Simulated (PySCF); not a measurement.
Gas-phase reaction: 2 BCl + 2 Cl + H2 = 2 BHCl2

Method: PySCF energies (xtb for GFN2) plus ideal-gas RRHO corrections (1 bar). † marks an energy on the PBE0/def2-TZVP geometry and frequencies; other levels use their own. MP2 and CCSD(T) freeze the core. Open shells (unrestricted): Cl (multiplicity 2); the rest are closed-shell singlets. GFN2 has no spin-polarisation term. Spin-orbit splitting is ignored; it lowers the true energy and changes the entropy of Cl. MP2 isn't extrapolated to the basis-set limit. CCSD(T) isn't extrapolated to the basis-set limit.

ωB97X-V/def2-TZVP† gives ΔH°(298 K) = -1144 kJ.

### Question
What do CCSD(T)/def2-SVP†, GFN2-xTB, MP2/def2-TZVPP† give?

### Answer
CCSD(T)/def2-SVP†: -1067 kJ; GFN2-xTB: -1162 kJ; MP2/def2-TZVPP†: -1163 kJ. For scale, ΔH°(298 K) is -1144 kJ at this level, -1126 kJ at ωB97M-V/def2-TZVP†, and runs from -1318 to -937 kJ over the 20 levels computed.
